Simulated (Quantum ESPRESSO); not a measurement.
**Short convergence ladders for CsCl (Pm-3m, 2 atoms in the cell)**

```
CsCl
1.0
    4.14060     0.00000     0.00000
    0.00000     4.14060     0.00000
    0.00000     0.00000     4.14060
Cs Cl
1 1
Direct
  0.00000   0.00000   0.00000
  0.50000   0.50000   0.50000
```

Base method: PBE, PSlibrary ultrasoft (PBE) pseudopotentials (plane waves; Quantum ESPRESSO 7.5).

Base settings: ecutwfc = 50 Ry; ecutrho = 350 Ry; occupations = smearing; smearing = fermi-dirac; degauss = 0.00147 Ry; potentials = {Cs: Cs.pbe-spn-rrkjus_psl.1.0.0.UPF, Cl: Cl.pbe-nl-rrkjus_psl.1.0.0.UPF}; K_POINTS = automatic 3 3 3 0 0 0; conv_thr = 1e-10 Ry.

**Zone-centre phonons against the cutoff**

In this ladder: occupations = fixed; smearing = default; degauss = default; nbnd = 12; ph.x.tr2_ph = 1e-14; ph.x.fildyn = dyn.G; ph.x.epsil = true; dynmat.x.fildyn = dyn.G; dynmat.x.asr = crystal. Moved along: ecutrho.

The mesh stays at the base's, so the ladder's end is converged at best in this setting alone.

Frequencies are those of the unrelaxed cell, without the LO-TO term of polar crystals.

```csv
ecutwfc,highest zone-centre frequency (cm⁻¹),largest Born charge (mean of the diagonal) (e)
25 Ry,87.8,1.341
30 Ry,85.5,1.346
35 Ry,85.5,1.350
42 Ry,86.0,1.353
50 Ry,86.8,1.353
75 Ry,86.7,1.352
```

Coarsest ecutwfc that holds the largest Born charge (mean of the diagonal) within 0.005 e of the last step, with all finer ones: 35 Ry; the step before is off by 0.006 e.

**Zone-centre phonons against the SCF threshold**

In this ladder: occupations = fixed; smearing = default; degauss = default; nbnd = 12; ph.x.tr2_ph = 1e-14; ph.x.fildyn = dyn.G; ph.x.epsil = true; dynmat.x.fildyn = dyn.G; dynmat.x.asr = crystal.

The mesh stays at the base's, so the ladder's end is converged at best in this setting alone.

Frequencies are those of the unrelaxed cell, without the LO-TO term of polar crystals.

| conv_thr | highest zone-centre frequency (cm⁻¹) |
|---|---|
| 7.3e-05 Ry | 88.7 |
| 7.3e-07 Ry | 88.7 |
| 7.3e-09 Ry | 87.0 |
| 7.3e-11 Ry | 86.8 |
| 7.3e-13 Ry | 86.8 |

Coarsest conv_thr that holds the highest zone-centre frequency within 1 cm⁻¹ of the last step, with all finer ones: 7.3e-09 Ry; the step before is off by 1.9 cm⁻¹.

**The dielectric constant against the mesh**

In this ladder: occupations = fixed; smearing = default; degauss = default; nbnd = 12; ph.x.tr2_ph = 1e-14; ph.x.trans = false; ph.x.epsil = true; ph.x.zeu = true.

```tsv
K_POINTS	largest Born charge (mean of the diagonal) (e)	mean ε∞
automatic 2 2 2 0 0 0	1.523	3.338
automatic 3 3 3 0 0 0	1.353	2.899
automatic 4 4 4 0 0 0	1.334	2.842
automatic 6 6 6 0 0 0	1.331	2.826
automatic 10 10 10 0 0 0	1.331	2.822
automatic 12 12 12 0 0 0	1.331	2.822
```

Coarsest K_POINTS that holds the largest Born charge (mean of the diagonal) within 0.05 e of the last step, with all finer ones: automatic 3 3 3 0 0 0; the step before is off by 0.19 e.

Coarsest K_POINTS that holds the mean ε∞ within 0.01 of the last step, with all finer ones: automatic 6 6 6 0 0 0; the step before is off by 0.020.

On the base run: the starting cell has typed, rounded lattice constants, without a prior relaxation at this level. Its lattice was rescaled by up to half a per cent.
